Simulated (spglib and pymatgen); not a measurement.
LiPrGe2 in Pnma

Space group Pnma (No. 62); a = 7.862 Å, b = 3.967 Å, c = 10.741 Å, α = β = γ = 90.00°

| atom | site | symmetry | x | y | z |
|---|---|---|---|---|---|
| Li | 4c | .m. | 0.0083 | 0.7500 | 0.1101 |
| Pr | 4c | .m. | 0.1393 | 0.2500 | 0.3651 |
| Ge | 4c | .m. | 0.2208 | 0.2500 | 0.0690 |
| Ge | 4c | .m. | 0.1578 | 0.2500 | 0.6828 |

How many optical modes are there at Γ, of which symmetry, and which show in IR and Raman spectra?

Point group mmm, 16 atoms in the primitive cell, 48 modes. Γ = 8Ag + 4B1g + 8B2g + 4B3g + 4Au + 8B1u + 4B2u + 8B3u. Acoustic: B1u + B2u + B3u. IR active: 7B1u + 3B2u + 7B3u. Raman active: 8Ag + 4B1g + 8B2g + 4B3g. Silent: 4Au. (Labels as in phonopy's character tables, standard setting.)

Coordinates from mp-865658 of the Materials Project (computed, not measured). Analysis: spglib and pymatgen, 0.01 Å.
